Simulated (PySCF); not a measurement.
**Refining one setting for TiBe (Pm-3m, 2 atoms in the cell)**

```
CELL_PARAMETERS angstrom
      2.92926     0.00000     0.00000
      0.00000     2.92926     0.00000
      0.00000     0.00000     2.92926
ATOMIC_POSITIONS crystal
  Ti 0.50000 0.50000 0.50000
  Be 0.00000 0.00000 0.00000
```

Method of the run: LDA, Gaussian basis gth-dzvp-molopt-sr, GTH pseudopotentials gth-pade, FFT density fitting with multigrid in PySCF.

The starting cell comes from a database of computed structures (which also holds hypothetical and non-ambient phases and stackings), without a prior relaxation at this level. Spin polarisation is off. Values carry the incompleteness of an atom-centred basis. The mesh is very coarse (it stands for a supercell whose shortest vector is 6 Å): a converged loop gives no converged values here.

Held fixed: cell.basis = gth-dzvp-molopt-sr; cell.pseudo = gth-pade; make_kpts mesh = 2 2 2; mf.xc = lda,pw; smearing.sigma = 0.00367493 Ha; smearing.method = fermi; cell.precision = 1e-06; solver class = KRKS; density fitting = multigrid_numint; mf.conv_tol = 1e-09 Ha; mf.max_cycle = 80; mf.diis_start_cycle = 5; mf.damp = 0.5.

ΔF is the free energy per atom less that of the last row (700 Ha).

| cell.ke_cutoff | ΔF (meV/atom) |
|---|---|
| 140 Ha | 1.52 |
| 175 Ha | 0.30 |
| 210 Ha | 0.04 |
| 245 Ha | 0.02 |
| 280 Ha | 0.01 |
| 315 Ha | 0.00 |
| 350 Ha | 0.00 |
| 402 Ha | 0.00 |
| 455 Ha | 0.00 |
| 525 Ha | 0.00 |
| 612 Ha | 0.00 |
| 700 Ha | 0.00 |

Energy within 0.5 meV/atom of the last row: from cell.ke_cutoff = 175 Ha on; the one before it is off by 1.5 meV/atom.
